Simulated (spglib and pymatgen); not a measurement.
Al₂HgS₄: a form to analyse

```cif
data_Al16Hg8S32
_chemical_formula_sum 'Al16 Hg8 S32'
_space_group_name_H-M_alt 'Fd-3m :1'
_space_group_IT_number 227
_space_group_name_Hall 'F 4d 2 3 -1d'
_cell_length_a 10.31737
_cell_length_b 10.31737
_cell_length_c 10.31737
_cell_angle_alpha 90.000
_cell_angle_beta 90.000
_cell_angle_gamma 90.000
loop_
_atom_site_label
_atom_site_type_symbol
_atom_site_symmetry_multiplicity
_atom_site_Wyckoff_symbol
_atom_site_fract_x
_atom_site_fract_y
_atom_site_fract_z
_atom_site_occupancy
Al1 Al 16 d 0.62500 0.62500 0.62500 1
Hg1 Hg 8 a 0.00000 0.00000 0.00000 1
S1 S 32 e 0.39016 0.39016 0.39016 1
```

Task: List the strongest reflections for Ag Kα radiation (λ = 0.560885 Å).

Result: Simulated powder pattern, Ag Kα, λ = 0.560885 Å (kinematic, ideal powder, no thermal factors, no anomalous dispersion; the 30 strongest lines at most, above 1 %, up to 2θ = 30°):

```json
[
 {"2θ (°)": "5.40", "I/Imax (%)": "38", "hkl": "(111)"},
 {"2θ (°)": "8.82", "I/Imax (%)": "100", "hkl": "(220)"},
 {"2θ (°)": "10.34", "I/Imax (%)": "86", "hkl": "(311)"},
 {"2θ (°)": "10.81", "I/Imax (%)": "5.4", "hkl": "(222)"},
 {"2θ (°)": "13.61", "I/Imax (%)": "34", "hkl": "(331)"},
 {"2θ (°)": "15.30", "I/Imax (%)": "47", "hkl": "(422)"},
 {"2θ (°)": "16.24", "I/Imax (%)": "50", "hkl": "(511)+(333)"},
 {"2θ (°)": "17.69", "I/Imax (%)": "53", "hkl": "(440)"},
 {"2θ (°)": "18.51", "I/Imax (%)": "15", "hkl": "(531)"},
 {"2θ (°)": "19.80", "I/Imax (%)": "21", "hkl": "(620)"},
 {"2θ (°)": "20.53", "I/Imax (%)": "15", "hkl": "(533)"},
 {"2θ (°)": "20.77", "I/Imax (%)": "1.1", "hkl": "(622)"},
 {"2θ (°)": "22.39", "I/Imax (%)": "10", "hkl": "(711)+(551)"},
 {"2θ (°)": "23.47", "I/Imax (%)": "33", "hkl": "(642)"},
 {"2θ (°)": "24.10", "I/Imax (%)": "24", "hkl": "(553)+(731)"},
 {"2θ (°)": "25.12", "I/Imax (%)": "8.6", "hkl": "(800)"},
 {"2θ (°)": "25.71", "I/Imax (%)": "9.0", "hkl": "(733)"},
 {"2θ (°)": "26.67", "I/Imax (%)": "17", "hkl": "(822)+(660)"},
 {"2θ (°)": "27.23", "I/Imax (%)": "16", "hkl": "(751)+(555)"},
 {"2θ (°)": "28.14", "I/Imax (%)": "1.1", "hkl": "(840)"},
 {"2θ (°)": "28.68", "I/Imax (%)": "8.2", "hkl": "(753)+(911)"},
 {"2θ (°)": "29.55", "I/Imax (%)": "5.2", "hkl": "(664)"}
]
```

Structure: Materials Project mp-1104053, relaxed with DFT. Analysis: spglib and pymatgen, 0.01 Å.
